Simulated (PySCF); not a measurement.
Gas-phase reaction: CH4 + C2H2 (acetylene) + HCOOH → 2 C2H4O (ethylene oxide)

Method: PySCF energies (xtb for GFN2) plus ideal-gas RRHO corrections (1 bar). Table values come from the NASA 1993 polynomials. † marks an energy on the PBE0/def2-TZVP geometry and frequencies; other levels use their own. MP2 and CCSD(T) freeze the core. 6-31G* has spherical d functions here. All species are closed-shell singlets. MP2 isn't extrapolated to the basis-set limit; its ΔH°(298 K) is 131.1 kJ in def2-SVP and 117.9 kJ in def2-TZVPP. CCSD(T) isn't extrapolated to the basis-set limit; its ΔH°(298 K) is 128.6 kJ in def2-SVP and 119.7 kJ in def2-TZVPP. The harmonic model lacks anharmonicity and excited electronic states, which grow with temperature; levels with a mode under 35 cm⁻¹ are left out. Internal rotation in HCOOH is treated as a harmonic vibration of one conformer, which makes the entropy rough. The table's entry may be an old estimate for C2H4O (ethylene oxide) (not checked at source).

```csv
level,"ΔH°(298 K), kJ",minus table,"ΔG°(2500 K), kJ"
table,119.7,-,527.4
CCSD(T)/def2-TZVPP†,119.7,0.0,512.9
GFN2-xTB,-59.3,-179.0,339.6
HF/6-31G*,124.2,4.5,518.3
M06-2X/def2-TZVP†,85.6,-34.1,478.8
MP2/def2-TZVPP†,117.9,-1.8,511.1
PBE/def2-TZVP†,86.7,-33.0,479.9
PBE0/def2-QZVP†,75.2,-44.5,468.4
r2SCAN/def2-TZVP†,93.4,-26.3,486.6
ωB97X-V/def2-TZVP†,77.6,-42.1,470.8
```
